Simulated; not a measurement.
# The potential step between two gates: Al2Se2 bilayer, AB

Two oppositely charged gates put a neutral stack in a displacement field D. The voltage between them is D/ε₀ times an electrical distance, shorter than the real one because the stack screens.

**Method.** Plane waves with PAW datasets (the program's set soft_2), PBE-D3(BJ); isolated slab, charged sheets 5 Å from the outer atoms behind model barriers, atoms held. Voltages count from the uncharged case.

```tsv
run	D/ε₀ (V/nm)	step in an electron's potential, upper less lower gate (eV)
run 1	−1.810	−1.746
run 2	0.000	0.000
run 3	0.905	0.873
run 4	1.810	1.747
run 5	2.714	2.620
run 6	3.619	?
```

**Question.** What value belongs in the row marked “?”, and how far can the other rows tell?

A least-squares line through the 5 rows shown has slope 0.9651 and intercept 0.0003; no row lies more than 0.001 eV off it. The size of the slope, 0.965 nm, is the electrical distance; the sheets are 2.306 nm apart, and screening reaches beyond the outer atoms. At 3.619 it gives 0.9651 × 3.619 + 0.0003 = 3.493 eV, beyond the rows fitted. Rounding and scatter of the rows alone allow about ±0.001 eV there.

The run itself gives 3.491 eV: a miss of −0.002 eV, or 0.1 % of the value. Screening stays linear to within 1 % over this range.

Caveats: The gates are model sheets, not atoms.

Wall times in the study that this comes from, which may hold more runs than are used here (PBE-D3(BJ), AlSe, 8 atoms, cutoff 420 eV), all on 4 threads of Intel Xeon at 2.50GHz (Skylake/Cascade Lake), shared host:

| run | k-mesh | runs | wall time |
| --- | --- | --- | --- |
| cell relaxation | 12×12×1 | 1 | 3.3 min |
| SCF, bands and DOS | 24×24×1 | 3 | 2.7 to 3.3 min each |
| SCF and bands | 24×24×1 | 3 | 2.7 to 3.1 min each |

[Logs are printed without paths, hosts, clocks, repeated set-up lines and the standing remarks that a program may print on its own settings, such as how far it seeks lower states.]
